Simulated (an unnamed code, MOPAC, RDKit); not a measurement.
System: disilene, Si₂H₄, net charge 0, singlet state. SMILES: [SiH2]=[SiH2]

Atoms: Si1, Si2, H3, H4, H5, H6. Bonds: Si1-Si2, Si1-H3, Si1-H4, Si2-H5, Si2-H6.

Bond lengths (Å) and angles (degrees) optimised at MMFF94 with RDKit; PM7 with MOPAC; B3LYP/LANL2DZ with the unnamed code; MP2/6-31G* with the unnamed code, each started from the B3LYP-D3(BJ)/def2-TZVP structure (unnamed code) of the last column. A row stands for all coordinates that are equal there. 6-31G* holds six Cartesian d functions. No wavenumbers were computed at MMFF94, B3LYP/LANL2DZ, MP2/6-31G*, so these may be saddle points.

```tsv
coordinate	MMFF94	PM7	B3LYP/LANL2DZ	MP2/6-31G*	B3LYP-D3(BJ)/def2-TZVP
Si1-Si2	2.233	1.919	2.149	2.167	2.159
Si1-H3	1.487	1.454	1.477	1.482	1.478
Si2-Si1-H3	120.8	123.6	120.7	118.9	119.2
H3-Si1-H4	118.4	112.7	114.8	113.0	112.6
```

Mean signed difference of all 5 bond lengths from B3LYP-D3(BJ)/def2-TZVP: MMFF94 0.022 Å, PM7 -0.068 Å, B3LYP/LANL2DZ -0.003 Å, MP2/6-31G* 0.005 Å.
